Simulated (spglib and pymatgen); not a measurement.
## Yb$_{2}$In$_{13}$Pd$_{6}$ in C2/m

```cif
data_In26Pd12Yb4
_chemical_formula_sum 'Yb4 In26 Pd12'
_space_group_name_H-M_alt 'C2/m'
_space_group_IT_number 12
_space_group_name_Hall '-C 2y'
_cell_length_a 17.07389
_cell_length_b 4.43952
_cell_length_c 13.63061
_cell_angle_alpha 90.000
_cell_angle_beta 118.487
_cell_angle_gamma 90.000
loop_
_space_group_symop_operation_xyz
  'x, y, z'
  '-x, -y, -z'
  '-x, y, -z'
  'x, -y, z'
  'x+1/2, y+1/2, z'
  '-x+1/2, -y+1/2, -z'
  '-x+1/2, y+1/2, -z'
  'x+1/2, -y+1/2, z'
loop_
_atom_site_label
_atom_site_type_symbol
_atom_site_symmetry_multiplicity
_atom_site_Wyckoff_symbol
_atom_site_fract_x
_atom_site_fract_y
_atom_site_fract_z
_atom_site_occupancy
Yb1 Yb 4 i 0.17840 0.00000 0.27360 1
In1 In 4 i 0.20230 0.00000 0.54010 1
In2 In 4 i 0.00090 0.00000 0.67170 1
In3 In 4 i 0.29930 0.00000 0.12420 1
In4 In 4 i 0.01120 0.50000 0.17240 1
In5 In 4 i 0.15280 0.50000 0.07630 1
In6 In 4 i 0.40690 0.00000 0.40120 1
In7 In 2 a 0.00000 0.00000 0.00000 1
Pd1 Pd 4 i 0.18180 0.00000 0.73580 1
Pd2 Pd 4 i 0.38390 0.50000 0.08240 1
Pd3 Pd 4 i 0.38710 0.00000 0.59590 1
```

Task: How many optical modes are there at Γ, of which symmetry, and which show in IR and Raman spectra?

Result: Point group 2/m, 21 atoms in the primitive cell, 63 modes. Γ = 20Ag + 10Bg + 11Au + 22Bu. Acoustic: Au + 2Bu. IR active: 10Au + 20Bu. Raman active: 20Ag + 10Bg. Silent: none. (Labels as in phonopy's character tables, standard setting.)

Structure: Materials Project mp-570322, relaxed with DFT. By spglib and pymatgen, symprec 0.01 Å.
